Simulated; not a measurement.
# CeSnO3 in P4bm, a phase reached by a soft mode: following an unstable mode, part 2 of 3

Wanted: the energy along a soft mode of CeSnO3 in P4bm, a phase reached by a soft mode and the structure at the end.

DFT PBEsol, scalar-relativistic, plane waves, PAW; PAW set soft_1.

So far. Step 4 (The mode frozen in, largest atomic shift 0.45 Å): The run ends at a pressure of -1.23 GPa, with forces up to 0.78 eV/Å.

The structure was built from a prototype and need not be the compound's stable phase.

## Step 5: Energy along the mode, all amplitudes (two of the runs are shown above)

An imaginary frequency means negative curvature, so the energy should fall and then rise again as anharmonic terms take over.

Numbers from this step:

* depth at the lowest point sampled: 5.308 meV/atom
* largest atomic shift at that point: 0.45 Å

Table of energy from the parent by largest atomic shift:

| largest atomic shift (Å) | energy from the parent (meV/atom) |
| --- | --- |
| 0.000 | 0 |
| 0.040 | -0.076 |
| 0.080 | -0.3 |
| 0.140 | -0.894 |
| 0.220 | -2.07 |
| 0.320 | -3.80 |
| 0.450 | -5.31 |
| 0.600 | -2.38 |

Displacement at unit largest shift by atom:

```
atom  x (Å)  y (Å)  z (Å)  size
 Sn1  -0.25  -0.25   0.00  0.36
 Sn2   0.06   0.06   0.00  0.09
 Ce3   0.03   0.03   0.00  0.05
 Ce4   0.03   0.03   0.00  0.05
  O5   0.20   0.20  -0.40  0.49
  O6   0.20   0.20   0.40  0.49
  O7   0.06   0.06   0.00  0.08
  O8   0.06   0.06   0.00  0.08
  O9   0.84  -0.54   0.00  1.00
 O10  -0.54   0.84   0.00  1.00
```

The lowest of the steps tried is at 0.45 Å, 5.31 meV/atom below the parent; the bottom of the well need not coincide with a step.

## Step 6: Relaxation from the frozen mode

Starting from the lowest point found, all atoms and the cell are let go, so that strain and other modes of the same symmetry can join in.

File input.yaml:

```yaml
crystal:
  lattice:
    - [6.0471053442, 0.0, 0.0]
    - [0.0, 6.0471053442, 0.0]
    - [0.0, 0.0, 4.4418875153]
  atoms:
    - { symbol: Sn, position: [0.4811374472, -0.0188625528, 0.9385525545] }
    - { symbol: Sn, position: [0.0046599637, 0.5046599637, 0.9385525545] }
    - { symbol: Ce, position: [0.0025425546, 0.002559978, 0.5152696319] }
    - { symbol: Ce, position: [0.502559978, 0.5025425546, 0.5152696319] }
    - { symbol: O, position: [0.3380891013, 0.8380891013, 0.5621501954] }
    - { symbol: O, position: [0.6917767893, 0.1917767893, 0.642307925] }
    - { symbol: O, position: [0.181205514, 0.327517826, 0.6022290602] }
    - { symbol: O, position: [0.827517826, 0.681205514, 0.6022290602] }
    - { symbol: O, position: [0.0624984453, -0.0403937019, 0.0331553406] }
    - { symbol: O, position: [0.4596062981, 0.5624984453, 0.0331553406] }
kpoints:
  mp_grid: { grid: [6, 6, 6] }
hamiltonian:
  xc: pbesol
  pseudopotentials: { kind: paw, paw: { folder: soft_1 }, xc_functional: pbe }
scf:
  occupations: { method: fixed }
output:
  forces: true
  stress: true
  eigenvalues: true
relax:
  adjacent_minimum: "off"
  f_tol: 0.002
  max_steps: 120
  cell: { stress_tol: 0.03 }
```

Command:

```bash
> dft run input.yaml --threads 8 --pin off --max-ram 16384MiB --backend cpu --events-out ev --progress --plain --runs-dir out
```

Numbers of over 12 decimals in the logs are rounded to 6 here.

Log:

```text
[...]
Crystal: 10 atoms, lattice volume = 162.429 Å³
Basis set: ecut = 420 eV, 3195 PW (Γ), exchange–correlation on 90×90×60 points (8 copies of the dense FFT grid, shifted against one another)
Bands: 54, of which v1, the nominal top of the filled ones, is band 44 counted from 1 (43 counted from 0)
Symmetry: 2 space group operations
[...]
k-points: 68 of 216 (time reversal used)
[...]
SCF iter   1: F=—  HF=-28246.674223 eV  |F-HF|=—  |Δ(HF+E_count)|=         —  Δρ=1.47e-1  dr2=5.79e1  ethr=3.10e-3  ⟨swp⟩=3.0  Hψ=12727  notcnv=0  defer=116
[...]
SCF iter  17: F=-28243.210268 eV  HF=-28243.210268 eV  |F-HF|=3.14e-8  |Δ(HF+E_count)|=   1.91e-9  Δρ=4.36e-6  dr2=3.90e-8  ethr=1.14e-10  ⟨swp⟩=15.1  Hψ=20060  notcnv=0
SCF 1 converged in 17 iterations: F = -28243.210268 eV  dr2 = 3.90e-8
[...]
relax step   1: F+E_penalty+E_count = -28243.21026845 eV  Δ(F+E_penalty+E_count) = +0.000e0 eV  max|allowed force component| = 6.562e-1 eV/Å  Δτ_max = 0.0000 Å  P = -1.234 GPa  Ω = 162.429 Å³  (17 SCF iters, dr2 threshold 1.00e-7 eV, accepted)
Crystal: 10 atoms, lattice volume = 156.725 Å³
Basis set: ecut = 420 eV, 3075 PW (Γ), exchange–correlation on 90×90×60 points (8 copies of the dense FFT grid, shifted against one another)
[...]
iter 1 solved again at ethr=1.25e-4 eV; its pass at ethr=3.10e-3 eV (dr2=1.10e-1 eV) is discarded
[...]
SCF iter   9: F=-28243.235250 eV  HF=-28243.235250 eV  |F-HF|=3.59e-7  |Δ(HF+E_count)|=   1.76e-7  Δρ=1.82e-5  dr2=5.19e-7  ethr=1.14e-9  ⟨swp⟩=16.2  Hψ=25043  notcnv=0
SCF 2 converged in 9 iterations: F = -28243.235250 eV  dr2 = 5.19e-7
relax step   2: F+E_penalty+E_count = -28243.23524992 eV  Δ(F+E_penalty+E_count) = -2.498e-2 eV  max|allowed force component| = 3.508e-1 eV/Å  Δτ_max = 0.1371 Å  P = +1.370 GPa  Ω = 156.725 Å³  energy of the carried Pulay correction = +1.006e-2 eV  (9 SCF iters, dr2 threshold 1.00e-6 eV, accepted)
Crystal: 10 atoms, lattice volume = 159.358 Å³
Basis set: ecut = 420 eV, 3119 PW (Γ), exchange–correlation on 90×90×60 points (8 copies of the dense FFT grid, shifted against one another)
[...]
SCF iter   9: F=-28243.295105 eV  HF=-28243.295105 eV  |F-HF|=2.90e-8  |Δ(HF+E_count)|=   3.23e-7  Δρ=7.91e-6  dr2=1.21e-7  ethr=1.14e-9  ⟨swp⟩=3.9  Hψ=14130  notcnv=0
SCF 3 converged in 9 iterations: F = -28243.295105 eV  dr2 = 1.21e-7
relax step   3: F+E_penalty+E_count = -28243.29510516 eV  Δ(F+E_penalty+E_count) = -5.986e-2 eV  max|allowed force component| = 2.527e-1 eV/Å  Δτ_max = 0.0520 Å  P = +0.245 GPa  Ω = 159.358 Å³  energy of the carried Pulay correction = +5.370e-3 eV  (9 SCF iters, dr2 threshold 1.00e-6 eV, accepted)
[... from here on, the SCF cycles and remarks between the steps are left out ...]
relax step   4: F+E_penalty+E_count = -28243.43264004 eV  Δ(F+E_penalty+E_count) = -1.375e-1 eV  max|allowed force component| = 6.815e-1 eV/Å  Δτ_max = 0.1523 Å  P = -0.977 GPa  Ω = 160.402 Å³  energy of the carried Pulay correction = +3.533e-3 eV  (9 SCF iters, dr2 threshold 1.00e-6 eV, accepted)
relax step   5: F+E_penalty+E_count = -28243.50941391 eV  Δ(F+E_penalty+E_count) = -7.677e-2 eV  max|allowed force component| = 5.818e-1 eV/Å  Δτ_max = 0.1927 Å  P = +2.180 GPa  Ω = 159.807 Å³  energy of the carried Pulay correction = +4.578e-3 eV  (9 SCF iters, dr2 threshold 1.00e-6 eV, accepted)
relax step   6: F+E_penalty+E_count = -28243.50034839 eV  Δ(F+E_penalty+E_count) = +9.066e-3 eV  max|allowed force component| = 7.122e-1 eV/Å  Δτ_max = 0.1003 Å  P = +1.296 GPa  Ω = 160.787 Å³  energy of the carried Pulay correction = +2.859e-3 eV  (9 SCF iters, dr2 threshold 1.00e-6 eV, rejected (line search))
relax step   7: F+E_penalty+E_count = -28243.59321592 eV  Δ(F+E_penalty+E_count) = -8.380e-2 eV  max|allowed force component| = 1.109e-1 eV/Å  Δτ_max = 0.0499 Å  P = -0.424 GPa  Ω = 162.223 Å³  energy of the carried Pulay correction = +3.558e-4 eV  (15 SCF iters, accepted)
relax step   8: F+E_penalty+E_count = -28243.61180579 eV  Δ(F+E_penalty+E_count) = -1.859e-2 eV  max|allowed force component| = 7.863e-2 eV/Å  Δτ_max = 0.0887 Å  P = +0.382 GPa  Ω = 161.420 Å³  energy of the carried Pulay correction = +1.752e-3 eV  (9 SCF iters, dr2 threshold 1.00e-6 eV, accepted)
relax step   9: F+E_penalty+E_count = -28243.61567134 eV  Δ(F+E_penalty+E_count) = -3.866e-3 eV  max|allowed force component| = 3.243e-2 eV/Å  Δτ_max = 0.0221 Å  P = -0.118 GPa  Ω = 162.454 Å³  energy of the carried Pulay correction = -4.446e-5 eV  (7 SCF iters, dr2 threshold 1.00e-6 eV, accepted)
relax step  10: F+E_penalty+E_count = -28243.61637372 eV  Δ(F+E_penalty+E_count) = -7.024e-4 eV  max|allowed force component| = 1.005e-2 eV/Å  Δτ_max = 0.0073 Å  P = +0.013 GPa  Ω = 162.319 Å³  energy of the carried Pulay correction = +1.900e-4 eV  (7 SCF iters, dr2 threshold 1.11e-7 eV, accepted)
relax step  11: F+E_penalty+E_count = -28243.61647174 eV  Δ(F+E_penalty+E_count) = -9.802e-5 eV  max|allowed force component| = 7.531e-3 eV/Å  Δτ_max = 0.0119 Å  P = +0.020 GPa  Ω = 162.424 Å³  energy of the carried Pulay correction = +7.335e-6 eV  (9 SCF iters, dr2 threshold 6.46e-9 eV, accepted)
relax step  12: F+E_penalty+E_count = -28243.61633803 eV  Δ(F+E_penalty+E_count) = +1.337e-4 eV  max|allowed force component| = 1.316e-2 eV/Å  Δτ_max = 0.0095 Å  P = -0.016 GPa  Ω = 162.583 Å³  energy of the carried Pulay correction = -2.665e-4 eV  (9 SCF iters, dr2 threshold 3.85e-9 eV, accepted)
relax step  13: F+E_penalty+E_count = -28243.61624966 eV  Δ(F+E_penalty+E_count) = +8.837e-5 eV  max|allowed force component| = 2.032e-2 eV/Å  Δτ_max = 0.0182 Å  P = -0.023 GPa  Ω = 162.809 Å³  energy of the carried Pulay correction = -6.579e-4 eV  (9 SCF iters, dr2 threshold 1.14e-8 eV, accepted)
relax step  14: F+E_penalty+E_count = -28243.61670182 eV  Δ(F+E_penalty+E_count) = -4.522e-4 eV  max|allowed force component| = 3.649e-2 eV/Å  Δτ_max = 0.0237 Å  P = -0.062 GPa  Ω = 162.998 Å³  energy of the carried Pulay correction = -9.842e-4 eV  (9 SCF iters, dr2 threshold 2.58e-8 eV, accepted)
relax step  15: F+E_penalty+E_count = -28243.61986451 eV  Δ(F+E_penalty+E_count) = -3.163e-3 eV  max|allowed force component| = 7.714e-2 eV/Å  Δτ_max = 0.0521 Å  P = -0.015 GPa  Ω = 163.471 Å³  energy of the carried Pulay correction = -1.800e-3 eV  (9 SCF iters, dr2 threshold 9.20e-8 eV, accepted)
relax step  16: F+E_penalty+E_count = -28243.65441058 eV  Δ(F+E_penalty+E_count) = -3.455e-2 eV  max|allowed force component| = 2.301e-1 eV/Å  Δτ_max = 0.1557 Å  P = -0.132 GPa  Ω = 164.986 Å³  energy of the carried Pulay correction = -4.395e-3 eV  (9 SCF iters, dr2 threshold 3.72e-7 eV, accepted)
relax step  17: F+E_penalty+E_count = -28243.67415912 eV  Δ(F+E_penalty+E_count) = -1.975e-2 eV  max|allowed force component| = 4.609e-1 eV/Å  Δτ_max = 0.1941 Å  P = +0.668 GPa  Ω = 165.704 Å³  energy of the carried Pulay correction = -5.617e-3 eV  (9 SCF iters, dr2 threshold 1.00e-6 eV, accepted)
relax step  18: F+E_penalty+E_count = -28243.74112477 eV  Δ(F+E_penalty+E_count) = -6.697e-2 eV  max|allowed force component| = 2.290e-1 eV/Å  Δτ_max = 0.1273 Å  P = -0.361 GPa  Ω = 164.692 Å³  energy of the carried Pulay correction = -3.894e-3 eV  (10 SCF iters, dr2 threshold 1.00e-6 eV, accepted)
relax step  19: F+E_penalty+E_count = -28243.75080582 eV  Δ(F+E_penalty+E_count) = -9.681e-3 eV  max|allowed force component| = 2.123e-1 eV/Å  Δτ_max = 0.0540 Å  P = -0.032 GPa  Ω = 163.802 Å³  energy of the carried Pulay correction = -2.369e-3 eV  (8 SCF iters, dr2 threshold 1.00e-6 eV, accepted)
relax step  20: F+E_penalty+E_count = -28243.75008055 eV  Δ(F+E_penalty+E_count) = +7.253e-4 eV  max|allowed force component| = 1.150e-1 eV/Å  Δτ_max = 0.0638 Å  P = -0.143 GPa  Ω = 163.409 Å³  energy of the carried Pulay correction = -1.693e-3 eV  (8 SCF iters, dr2 threshold 1.00e-6 eV, rejected (line search))
relax step  21: F+E_penalty+E_count = -28243.75671329 eV  Δ(F+E_penalty+E_count) = -5.907e-3 eV  max|allowed force component| = 6.027e-2 eV/Å  Δτ_max = 0.0307 Å  P = +0.102 GPa  Ω = 163.425 Å³  energy of the carried Pulay correction = -1.720e-3 eV  (15 SCF iters, accepted)
relax step  22: F+E_penalty+E_count = -28243.75699968 eV  Δ(F+E_penalty+E_count) = -2.864e-4 eV  max|allowed force component| = 8.583e-3 eV/Å  Δτ_max = 0.0108 Å  P = -0.041 GPa  Ω = 163.700 Å³  energy of the carried Pulay correction = -2.194e-3 eV  (7 SCF iters, dr2 threshold 2.27e-7 eV, accepted)
relax step  23: F+E_penalty+E_count = -28243.75716182 eV  Δ(F+E_penalty+E_count) = -1.621e-4 eV  max|allowed force component| = 2.746e-3 eV/Å  Δτ_max = 0.0016 Å  P = +0.034 GPa  Ω = 163.623 Å³  energy of the carried Pulay correction = -2.061e-3 eV  (7 SCF iters, dr2 threshold 8.27e-9 eV, accepted)
relax step  24: F+E_penalty+E_count = -28243.75706811 eV  Δ(F+E_penalty+E_count) = +9.371e-5 eV  max|allowed force component| = 8.112e-4 eV/Å  Δτ_max = 0.0006 Å  P = -0.001 GPa  Ω = 163.681 Å³  energy of the carried Pulay correction = -2.161e-3 eV  (7 SCF iters, dr2 threshold 3.19e-9 eV, accepted)
relax step  25: F+E_penalty+E_count = -28243.76255092 eV  Δ(F+E_penalty+E_count) = -5.483e-3 eV  max|allowed force component| = 1.062e-3 eV/Å  Δτ_max = 0.0000 Å  P = +0.053 GPa  Ω = 163.681 Å³  stress off target by 1.82e-1 GPa  SCF on the basis re-selected at this cell (its energy is not comparable with the rows above)  (8 SCF iters)
relax step  26: F+E_penalty+E_count = -28243.76277078 eV  Δ(F+E_penalty+E_count) = -2.199e-4 eV  max|allowed force component| = 1.075e-2 eV/Å  Δτ_max = 0.0099 Å  P = -0.014 GPa  Ω = 163.731 Å³  energy of the carried Pulay correction = -1.015e-4 eV  (8 SCF iters, dr2 threshold 8.30e-8 eV, accepted)
relax step  27: F+E_penalty+E_count = -28243.76283997 eV  Δ(F+E_penalty+E_count) = -6.919e-5 eV  max|allowed force component| = 5.564e-3 eV/Å  Δτ_max = 0.0028 Å  P = -0.000 GPa  Ω = 163.704 Å³  energy of the carried Pulay correction = -5.841e-5 eV  (7 SCF iters, dr2 threshold 7.22e-9 eV, accepted)
relax step  28: F+E_penalty+E_count = -28243.76285087 eV  Δ(F+E_penalty+E_count) = -1.090e-5 eV  max|allowed force component| = 1.068e-3 eV/Å  Δτ_max = 0.0015 Å  P = -0.001 GPa  Ω = 163.703 Å³  energy of the carried Pulay correction = -5.682e-5 eV  (7 SCF iters, dr2 threshold 1.93e-9 eV, accepted)
[...]
SCF iter   6: F=-28243.762983 eV  HF=-28243.762983 eV  |F-HF|=3.64e-12  |Δ(HF+E_count)|=  5.82e-11  Δρ=1.18e-7  dr2=1.84e-11  ethr=1.00e-12  ⟨swp⟩=13.0  Hψ=18569  notcnv=0
SCF 29 converged in 6 iterations: F = -28243.762983 eV  dr2 = 1.84e-11
relax step  29: F+E_penalty+E_count = -28243.76298297 eV  Δ(F+E_penalty+E_count) = -1.321e-4 eV  max|allowed force component| = 1.074e-3 eV/Å  Δτ_max = 0.0000 Å  P = +0.000 GPa  Ω = 163.703 Å³  stress off target by 1.23e-2 GPa  SCF on the basis re-selected at this cell (its energy is not comparable with the rows above)  (6 SCF iters)
[...]
SCF converged after 6 iterations
Free energy (F): -28243.762983 eV
[...]
Internal energy: -28243.762983 eV  (E = F + TS)
E sigma→0 (E₀):  -28243.762983 eV
Fermi energy:    8.795541 eV
[...]
--- Forces (eV/Å), atoms counted from 1 ---
  atom   1  Sn     0.00017302     0.00017302    -0.00059036
  atom   2  Sn     0.00021471     0.00021471     0.00016711
  atom   3  Ce    -0.00024101     0.00060120    -0.00040726
  atom   4  Ce     0.00060120    -0.00024101    -0.00040726
  atom   5  O      0.00002299     0.00002299     0.00045470
  atom   6  O      0.00051087     0.00051087    -0.00003706
  atom   7  O     -0.00107403    -0.00006928     0.00034310
  atom   8  O     -0.00006928    -0.00107403     0.00034310
  atom   9  O     -0.00018853     0.00004950     0.00006731
  atom  10  O      0.00004950    -0.00018853     0.00006731
  max |Σ_I F_I| component: 6.75e-7 eV/Å
--- Stress (GPa, compression-positive) ---
        0.001714       0.002429      -0.007935
        0.002429       0.001714      -0.007935
       -0.007935      -0.007935      -0.003154
  P = ⅓ Tr σ = 0.0001 GPa (0.001 kbar)
--- Band table (eV; the first three rows and the last of 68) ---
  k-point 0: bands = [... 40 lower, 7.4076, 7.6747, 7.7049, 8.3304, 9.8350, 9.8424, 9.9487, 9.9737, ... 6 higher]
  k-point 1: bands = [... 40 lower, 7.3330, 7.4994, 7.7392, 8.2624, 9.8444, 9.8619, 9.9514, 9.9732, ... 6 higher]
  k-point 2: bands = [... 40 lower, 7.2626, 7.3894, 8.0749, 8.3819, 9.8483, 9.8940, 9.9647, 9.9718, ... 6 higher]
  k-point 67: bands = [... 40 lower, 7.3584, 7.6372, 8.4685, 8.6943, 9.8509, 9.8870, 9.9468, 9.9678, ... 6 higher]
--- Relaxed structure (27 steps of the walk, 25 accepted, 2 SCFs on fresh bases) ---
  F+E_penalty+E_count = -28243.76298297 eV   max|allowed force component| = 1.074e-3 eV/Å   (the final SCF, on the basis selected at the relaxed cell)
  cell:  # Å, volume = 163.7035 Å³
    - [6.099790, 0.045114, -0.113515]
    - [0.045114, 6.099790, -0.113515]
    - [-0.083383, -0.083383, 4.403072]
  atoms:
    - { symbol: Sn, position: [0.437680, -0.062320, 1.022197] }
    - { symbol: Sn, position: [-0.028322, 0.471678, 0.904885] }
    - { symbol: Ce, position: [-0.00413251, -0.00678515, 0.515763] }
    - { symbol: Ce, position: [0.493215, 0.495867, 0.515763] }
    - { symbol: O, position: [0.337924, 0.837924, 0.546033] }
    - { symbol: O, position: [0.746394, 0.246394, 0.645826] }
    - { symbol: O, position: [0.191933, 0.315285, 0.590057] }
    - { symbol: O, position: [0.815285, 0.691933, 0.590057] }
    - { symbol: O, position: [0.086680, -0.025064, 0.026146] }
    - { symbol: O, position: [0.474936, 0.586680, 0.026146] }
```

Wall time 3.5 min (8 threads of Intel Xeon 6975P-C (Granite Rapids), shared host); peak memory 1 GiB; 26 min of CPU time.

Step by step (22 of 29):

| step | energy less that of the first step (eV) | largest force component (eV/Å) | pressure (GPa) | volume (Å³) |
| --- | --- | --- | --- | --- |
| 1 | 0.0000 | 0.6562 | -1.23 | 162.43 |
| 2 | -0.0250 | 0.3508 | 1.37 | 156.72 |
| 4 | -0.2224 | 0.6815 | -0.98 | 160.40 |
| 5 | -0.2991 | 0.5818 | 2.18 | 159.81 |
| 6 | -0.2901 | 0.7122 | 1.30 | 160.79 |
| 8 | -0.4015 | 0.0786 | 0.38 | 161.42 |
| 9 | -0.4054 | 0.0324 | -0.12 | 162.45 |
| 10 | -0.4061 | 0.0101 | 0.01 | 162.32 |
| 12 | -0.4061 | 0.0132 | -0.02 | 162.58 |
| 13 | -0.4060 | 0.0203 | -0.02 | 162.81 |
| 14 | -0.4064 | 0.0365 | -0.06 | 163.00 |
| 16 | -0.4441 | 0.2301 | -0.13 | 164.99 |
| 17 | -0.4639 | 0.4609 | 0.67 | 165.70 |
| 18 | -0.5309 | 0.2290 | -0.36 | 164.69 |
| 20 | -0.5398 | 0.1150 | -0.14 | 163.41 |
| 21 | -0.5464 | 0.0603 | 0.10 | 163.42 |
| 22 | -0.5467 | 0.0086 | -0.04 | 163.70 |
| 24 | -0.5468 | 0.0008 | 0.00 | 163.68 |
| 25* | -0.5523 | 0.0011 | 0.05 | 163.68 |
| 26 | -0.5525 | 0.0107 | -0.01 | 163.73 |
| 28 | -0.5526 | 0.0011 | 0.00 | 163.70 |
| 29* | -0.5527 | 0.0011 | 0.00 | 163.70 |

Relaxation steps marked * repeat the geometry before them on a plane-wave basis chosen anew for their cell, so energy and pressure can jump there. Other such steps can lie between the rows shown. Relaxation steps 6, 20 were tried and not accepted.

The run keeps the 2 symmetry operations that it works with, so distortions that break them were not tested.

```csv
cell as run,before,after,change
a (Å),6.047,6.101,+0.9 %
b (Å),6.047,6.101,+0.9 %
c (Å),4.442,4.405,-0.8 %
α (°),90.00,92.16,+2.4 %
β (°),90.00,92.16,+2.4 %
γ (°),90.00,89.13,-1.0 %
volume (Å³/atom),16.24,16.37,+0.8 %
```

The atoms that moved most (Å, as changes of fractional coordinates times the final cell):

```
atom      dx      dy      dz  length
 Sn1  -0.274  -0.274   0.378   0.541
  O6   0.335   0.335   0.003   0.474
 Sn2  -0.200  -0.200  -0.141   0.316
 O10   0.095   0.149  -0.035   0.180
  O9   0.149   0.095  -0.035   0.180
  O8  -0.073   0.066  -0.053   0.112
  O7   0.066  -0.073  -0.053   0.112
  O5   0.000   0.000  -0.071   0.071
```

Numbers from this step:

```yaml
pressure: 9.14e-5 GPa
gap_on_the_k_mesh: 1.034 eV
volume_per_atom: 16.37 Å³
```

The distorted start has space group Cm; the relaxation ends in Cm.

## Step 7: The new phase in its own primitive cell

The relaxed structure is symmetrised, reduced to its primitive cell and relaxed tightly, as its phonons need.

File input.yaml:

```yaml
crystal:
  lattice:
    - [4.3465862723, -4.2813024185, 0.0]
    - [4.3465862723, 4.2813024185, 0.0]
    - [-0.2328711443, 0.0, 4.3984902927]
  atoms:
    - { symbol: Sn, position: [0.9376802749, 0.9376802749, 0.0221968068] }
    - { symbol: Sn, position: [0.4716784547, 0.4716784547, 0.9048853583] }
    - { symbol: Ce, position: [0.4958674851, 0.9932148473, 0.5157629525] }
    - { symbol: Ce, position: [0.9932148473, 0.4958674851, 0.5157629525] }
    - { symbol: O, position: [0.8379235093, 0.8379235093, 0.5460325273] }
    - { symbol: O, position: [0.2463943454, 0.2463943454, 0.6458256613] }
    - { symbol: O, position: [0.6919333956, 0.3152852449, 0.5900569012] }
    - { symbol: O, position: [0.3152852449, 0.6919333956, 0.5900569012] }
    - { symbol: O, position: [0.5866800675, 0.9749362927, 0.0261456169] }
    - { symbol: O, position: [0.9749362927, 0.5866800675, 0.0261456169] }
kpoints:
  mp_grid: { grid: [6, 6, 6] }
hamiltonian:
  xc: pbesol
  pseudopotentials: { kind: paw, paw: { folder: soft_1 }, xc_functional: pbe }
scf:
  occupations: { method: fixed }
output:
  forces: true
  stress: true
  eigenvalues: true
relax:
  adjacent_minimum: "off"
  f_tol: 0.001
  max_steps: 60
  cell: { stress_tol: 0.01 }
```

Log:

```text
[...]
Crystal: 10 atoms, lattice volume = 163.703 Å³
Basis set: ecut = 420 eV, 3211 PW (Γ), exchange–correlation on 90×90×60 points (8 copies of the dense FFT grid, shifted against one another)
Bands: 54, of which v1, the nominal top of the filled ones, is band 44 counted from 1 (43 counted from 0)
Symmetry: 2 space group operations
[...]
k-points: 68 of 216 (time reversal used)
[...]
- { symbol: Ce, position: [0.495812, 0.993189, 0.515697] }
    - { symbol: Ce, position: [0.993189, 0.495812, 0.515697] }
    - { symbol: O, position: [0.837899, 0.837899, 0.546066] }
    - { symbol: O, position: [0.246414, 0.246414, 0.645847] }
    - { symbol: O, position: [0.691905, 0.315256, 0.590059] }
    - { symbol: O, position: [0.315256, 0.691905, 0.590059] }
    - { symbol: O, position: [0.586694, 0.974960, 0.026118] }
    - { symbol: O, position: [0.974960, 0.586694, 0.026118] }
[key lines of the parts left out:]
SCF converged after 6 iterations
Free energy (F): -28243.762991 eV
Fermi energy:    8.796259 eV
P = ⅓ Tr σ = -0.0004 GPa (-0.004 kbar)
```

Elapsed: 40 s, on 8 threads; peak memory 1 GiB.

Little changed from the start: no atom moved by 0.005 Å and no cell edge by 0.1 %.

This step gave:

```yaml
pressure: -3.55e-4 GPa
gap_on_the_k_mesh: 1.035 eV
direct_gap_on_mesh: 1.039 eV
```

The largest force component left is 0.20 meV/Å and the pressure is 0.000 GPa, within the tolerances set. The cell now holds 16.37 Å³/atom.

(Part 2 of 3 ends here.)

[Logs are printed without paths, hosts, clocks, repeated set-up lines and the standing remarks that a program may print on its own settings, such as how far it seeks lower states.]

[Hosts, paths, dates, database ids (printed as entryN), source tags and the programs' standing remarks are cut or masked in the printed files.]
